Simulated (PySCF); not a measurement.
Gas-phase reaction: GeBr2 + 6 Cl = GeCl4 + 2 BrCl

Energies from PySCF, thermal terms from the rigid-rotor harmonic-oscillator model, ideal gas at 1 bar. † marks an energy on the PBE0/def2-TZVP geometry and frequencies; other levels use their own. CCSD(T) freezes the core. 6-31G* has spherical d functions here. Open shells (unrestricted): Cl (multiplicity 2, electronic degeneracy 6); the rest are closed-shell singlets. Spin-orbit splitting is ignored; it lowers the true energy and changes the entropy of Cl. B3LYP is the form with VWN-RPA correlation. Br, Ge: all electrons, no relativistic terms. CCSD(T) isn't extrapolated to the basis-set limit; its ΔH°(298 K) is -960.7 kJ in def2-SVP and -1090.7 kJ in def2-TZVPP. The harmonic model lacks anharmonicity and excited electronic states, which grow with temperature; levels with a mode under 35 cm⁻¹ are left out. Soft modes under 120 cm⁻¹ make the harmonic entropy rough for GeBr2.

```
level                ΔE electronic, kJ  ΔH°(298 K), kJ  ΔS°(298 K), J/K  ΔG°(2000 K), kJ
-------------------  -----------------  --------------  ---------------  ---------------
B3LYP/6-31G*                      -993            -989             -497               16
B3LYP/def2-TZVP†                 -1056           -1051             -500              -39
CCSD(T)/def2-SVP†                 -966            -961             -500               51
CCSD(T)/def2-TZVPP†              -1096           -1091             -500              -79
M06-2X/def2-TZVP†                -1174           -1169             -500             -158
PBE/def2-SVP                     -1166           -1161             -495             -161
PBE0/def2-SVP†                   -1106           -1101             -500              -89
PBE0/def2-TZVP                   -1147           -1142             -500             -130
r2SCAN/def2-TZVP†                -1162           -1157             -500             -145
LDA/def2-TZVP†                   -1443           -1437             -500             -426
```
ΔH° is lowest at LDA/def2-TZVP† and highest at CCSD(T)/def2-SVP†. No reference value is set beside these.
